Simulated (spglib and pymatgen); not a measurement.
Space group Immm (No. 71); a = 4.0840 Å, b = 5.3118 Å, c = 8.2418 Å, α = β = γ = 90.00°

```tsv
atom	site	symmetry	x	y	z
Ho	4j	mm2	0.0000	0.5000	0.2058
Ga	2a	mmm	0.0000	0.0000	0.0000
Co	4h	m2m	0.0000	0.2142	0.5000
```

All Ga atoms are moved by 0.15 Å along [110], the rest is kept.

### Question
Give the symmetry of the changed crystal and its independent sites.

### Answer
Monoclinic, point group m (order 2, from 8), Pearson symbol mS10. Geometry alone; nothing is said of energy. Sites in one of the equivalent settings:

Space group Cm (No. 8); a = 6.700 Å, b = 8.242 Å, c = 4.084 Å, α = 90.00°, β = 127.56°, γ = 90.00°

| atom | site | symmetry | x | y | z |
|---|---|---|---|---|---|
| Ho | 4b | 1 | 0.5000 | 0.2058 | 0.5000 |
| Ga | 2a | m | 0.9776 | 0.0000 | 0.0000 |
| Co | 2a | m | 0.7858 | 0.5000 | 0.7858 |
| Co | 2a | m | 0.2142 | 0.5000 | 0.2142 |

Structure: Materials Project mp-1206810, relaxed with DFT. By spglib and pymatgen, symprec 0.01 Å.
